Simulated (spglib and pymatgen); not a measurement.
**TmAlSi: one structure**

Space group Cmcm (No. 63); a = 3.9533 Å, b = 10.1329 Å, c = 5.6237 Å, α = 90.00°, β = 90.00°, γ = 90.00°

```tsv
atom	site	symmetry	x	y	z
Tm	4c	m2m	0.0000	0.6954	0.2500
Al	4a	2/m..	0.0000	0.0000	0.0000
Si	4c	m2m	0.0000	0.3998	0.2500
```

Question: List the strongest reflections for Co Kα radiation (λ = 1.79026 Å).

Answer: Simulated powder pattern, Co Kα, λ = 1.79026 Å (kinematic, ideal powder, no thermal factors, no anomalous dispersion; the 30 strongest lines at most, above 1 %, up to 2θ = 90°):

```json
[
 {"2θ (°)": "20.35", "d (Å)": "5.066", "I/Imax (%)": "35", "hkl": "(020)"},
 {"2θ (°)": "27.51", "d (Å)": "3.764", "I/Imax (%)": "25", "hkl": "(021)"},
 {"2θ (°)": "28.13", "d (Å)": "3.683", "I/Imax (%)": "11", "hkl": "(110)"},
 {"2θ (°)": "33.78", "d (Å)": "3.081", "I/Imax (%)": "100", "hkl": "(111)"},
 {"2θ (°)": "37.13", "d (Å)": "2.812", "I/Imax (%)": "28", "hkl": "(002)"},
 {"2θ (°)": "40.80", "d (Å)": "2.568", "I/Imax (%)": "49", "hkl": "(130)"},
 {"2θ (°)": "42.70", "d (Å)": "2.459", "I/Imax (%)": "30", "hkl": "(022)"},
 {"2θ (°)": "45.06", "d (Å)": "2.336", "I/Imax (%)": "30", "hkl": "(131)"},
 {"2θ (°)": "45.60", "d (Å)": "2.310", "I/Imax (%)": "37", "hkl": "(041)"},
 {"2θ (°)": "47.22", "d (Å)": "2.235", "I/Imax (%)": "23", "hkl": "(112)"},
 {"2θ (°)": "53.85", "d (Å)": "1.977", "I/Imax (%)": "17", "hkl": "(200)"},
 {"2θ (°)": "56.34", "d (Å)": "1.896", "I/Imax (%)": "20", "hkl": "(132)"},
 {"2θ (°)": "58.17", "d (Å)": "1.841", "I/Imax (%)": "5.3", "hkl": "(220)"},
 {"2θ (°)": "59.52", "d (Å)": "1.803", "I/Imax (%)": "6.9", "hkl": "(150)"},
 {"2θ (°)": "61.21", "d (Å)": "1.758", "I/Imax (%)": "3.2", "hkl": "(023)"},
 {"2θ (°)": "61.53", "d (Å)": "1.750", "I/Imax (%)": "6.3", "hkl": "(221)"},
 {"2θ (°)": "64.80", "d (Å)": "1.671", "I/Imax (%)": "17", "hkl": "(113)"},
 {"2θ (°)": "67.20", "d (Å)": "1.617", "I/Imax (%)": "10", "hkl": "(061)"},
 {"2θ (°)": "67.22", "d (Å)": "1.617", "I/Imax (%)": "11", "hkl": "(202)"},
 {"2θ (°)": "71.05", "d (Å)": "1.541", "I/Imax (%)": "14", "hkl": "(222)"},
 {"2θ (°)": "72.27", "d (Å)": "1.518", "I/Imax (%)": "17", "hkl": "(152)"},
 {"2θ (°)": "72.48", "d (Å)": "1.514", "I/Imax (%)": "7.7", "hkl": "(133)"},
 {"2θ (°)": "72.89", "d (Å)": "1.507", "I/Imax (%)": "9.8", "hkl": "(043)"},
 {"2θ (°)": "73.17", "d (Å)": "1.502", "I/Imax (%)": "19", "hkl": "(241)"},
 {"2θ (°)": "79.09", "d (Å)": "1.406", "I/Imax (%)": "5.9", "hkl": "(004)"},
 {"2θ (°)": "82.37", "d (Å)": "1.359", "I/Imax (%)": "4.8", "hkl": "(170)"},
 {"2θ (°)": "82.71", "d (Å)": "1.355", "I/Imax (%)": "2.1", "hkl": "(024)"},
 {"2θ (°)": "85.29", "d (Å)": "1.321", "I/Imax (%)": "9.3", "hkl": "(171)"},
 {"2θ (°)": "85.91", "d (Å)": "1.314", "I/Imax (%)": "2.7", "hkl": "(223)"},
 {"2θ (°)": "89.38", "d (Å)": "1.273", "I/Imax (%)": "7.7", "hkl": "(311)"}
]
```

Structure: Materials Project mp-571506, relaxed with DFT. (spglib and pymatgen; tolerance 0.01 Å.)
